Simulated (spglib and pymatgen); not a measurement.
**Zr₅Sb₃Se: a form to analyse**

Space group P6₃/mcm (No. 193); a = 8.5516 Å, b = 8.5516 Å, c = 6.1312 Å, α = 90.00°, β = 90.00°, γ = 120.00°

```csv
atom,site,symmetry,x,y,z
Zr,6g,m2m,0.2619,0.2619,0.7500
Zr,4d,3.2,0.3333,0.6667,0.0000
Sb,6g,m2m,0.3956,0.3956,0.2500
Se,2b,-3.m,0.0000,0.0000,0.0000
```

**Question.** Compute the powder pattern for Cu Kα radiation (λ = 1.54184 Å).

**Answer.** Simulated powder pattern, Cu Kα, λ = 1.54184 Å (kinematic, ideal powder, no thermal factors, no anomalous dispersion; the 30 strongest lines at most, above 1 %, up to 2θ = 90°):

```tsv
2θ (°)	d (Å)	I/Imax (%)	hkl
25.40	3.507	3.9	(1 1 -2 1)
29.13	3.066	15	(0002)
31.97	2.799	5.8	(2 1 -3 0)
35.25	2.546	79	(2 1 -3 1)
36.05	2.491	100	(1 1 -2 2)
36.39	2.469	65	(3 0 -3 0)
38.11	2.361	3.4	(2 0 -2 2)
46.63	1.948	25	(3 1 -4 1)
52.16	1.754	20	(2 2 -4 2)
55.69	1.651	21	(2 1 -3 3)
56.18	1.637	7.9	(3 2 -5 1)
56.98	1.616	4.9	(4 1 -5 0)
60.39	1.533	11	(0004)
62.73	1.481	4.8	(5 0 -5 0)
64.30	1.449	9.3	(3 1 -4 3)
65.27	1.430	11	(4 1 -5 2)
66.85	1.400	3.8	(4 2 -6 0)
67.46	1.388	4.2	(3 3 -6 1)
68.80	1.364	10	(4 2 -6 1)
70.63	1.334	7.6	(5 0 -5 2)
72.32	1.307	3.7	(3 2 -5 3)
72.60	1.302	17	(3 0 -3 4)
72.75	1.300	5.5	(5 1 -6 1)
73.24	1.292	3.9	(3 3 -6 2)
74.53	1.273	4.5	(4 2 -6 2)
81.09	1.186	4.1	(5 2 -7 0)
83.76	1.155	6.2	(4 2 -6 3)
84.64	1.145	4.5	(6 0 -6 2)
86.69	1.123	6.0	(2 1 -3 5)
87.50	1.115	3.5	(5 1 -6 3)
```

Coordinates from mp-1106288 of the Materials Project (computed, not measured). Worked out with spglib and pymatgen to 0.01 Å.
